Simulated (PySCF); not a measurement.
Gas-phase reaction: 2 SiHCl2 + Cl2 + 2 O = 2 SiOCl2 + 2 HCl

Energies from PySCF, thermal terms from the rigid-rotor harmonic-oscillator model, ideal gas at 1 bar. † marks an energy on the PBE0/def2-TZVP geometry and frequencies; other levels use their own. Open shells (unrestricted): SiHCl2 (multiplicity 2), O (multiplicity 3); the rest are closed-shell singlets. Spin-orbit splitting is ignored; it lowers the true energy and changes the entropy of O. SiHCl2, SiOCl2: computed as isolated molecules; such fragments, hydroxides, amides, oligomers or adducts are transient or little studied in the gas.

ωB97X-V/def2-TZVP† gives ΔH°(298 K) = -1263 kJ.

### Question
What do PBE/def2-TZVP†, PBE0/def2-TZVP, BLYP/def2-TZVP† give?

### Answer
PBE/def2-TZVP†: -1308 kJ; PBE0/def2-TZVP: -1222 kJ; BLYP/def2-TZVP†: -1289 kJ. For scale, ΔH°(298 K) is -1263 kJ at this level, -1285 kJ at ωB97M-V/def2-TZVP†, and runs from -2114 to -669 kJ over the 20 levels computed.
